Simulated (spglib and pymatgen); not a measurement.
Sn$_{2}$Pt: one structure

Space group Fm-3m (No. 225); a = b = c = 6.4862 Å, α = β = γ = 90.00°

```csv
atom,site,symmetry,x,y,z
Sn,8c,-43m,0.2500,0.2500,0.2500
Pt,4a,m-3m,0.0000,0.0000,0.0000
```

Problem. Which reflections appear in the electron diffraction pattern down [001]?

Solution. one of each Friedel pair, out to 0.93 1/Å (kinematic intensities, thin crystal, no double diffraction; above 0.5 % of the strongest):

| hkl | g (1/Å) | d (Å) | I (%) |
|---|---|---|---|
| 200 | 0.308 | 3.243 | 12 |
| 020 | 0.308 | 3.243 | 12 |
| 220 | 0.436 | 2.293 | 100 |
| 2 -2 0 | 0.436 | 2.293 | 100 |
| 400 | 0.617 | 1.622 | 55 |
| 040 | 0.617 | 1.622 | 55 |
| 420 | 0.689 | 1.450 | 2.0 |
| 4 -2 0 | 0.689 | 1.450 | 2.0 |
| 240 | 0.689 | 1.450 | 2.0 |
| 2 -4 0 | 0.689 | 1.450 | 2.0 |
| 440 | 0.872 | 1.147 | 26 |
| 4 -4 0 | 0.872 | 1.147 | 26 |
| 600 | 0.925 | 1.081 | 1.0 |
| 060 | 0.925 | 1.081 | 1.0 |

Coordinates from mp-19962 of the Materials Project (computed, not measured). Analysis: spglib and pymatgen, 0.01 Å.
